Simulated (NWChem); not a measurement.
# C$_{2}$H$_{3}$AlF$_{2}$; SMILES [Al]([F])([CH]=C)[F]

```xyz
8

Al    -0.0282     0.4804     0.0000
F     -0.9296     1.8700     0.0000
F      1.6208     0.6538     0.0000
C     -0.7901    -1.2809     0.0000
C      0.0079    -2.3606     0.0000
H     -1.8750    -1.4486     0.0000
H     -0.3886    -3.3840     0.0000
H      1.1013    -2.2771     0.0000
```
Atoms are numbered in this order, from 1.

Results from NWChem. Medium grid unless said otherwise, to which SCAN and Minnesota functionals are sensitive. Geometry: optimised at PBE0/def2-SVP. Hybrids' shares of exact exchange are those that their runs print; pure functionals count as 0. The functionals differ in more than this share.

| row | share of exact exchange | highest occupied level (eV) |
|---|---|---|
| PBE/def2-SVP | 0.00 | -7.33 |
| N12/def2-SVP | 0.00 | -7.13 |
| TPSSh/def2-SVP | 0.10 | -7.78 |
| B3LYP/def2-SVP | 0.20 | -8.20 |
| M05-2X/def2-SVP | 0.56 | withheld |

Fit a straight line of the last column on the one before it, predict the withheld value, and compare with the run.


1. Means of the 4 shown rows: x = 0.075, y = -7.610. Slope Σ(x − x̄)(y − ȳ)/Σ(x − x̄)² = -0.1350/0.02750 = -4.909; intercept -7.242.
2. The shown rows scatter about the line by 0.076 (root mean square); the largest residual is +0.11, at N12/def2-SVP.
3. At x = 0.56 (M05-2X/def2-SVP; beyond the shown range) the line gives -9.99.
4. The run gives -9.79, +0.20 from the line, 2.6 times the scatter.
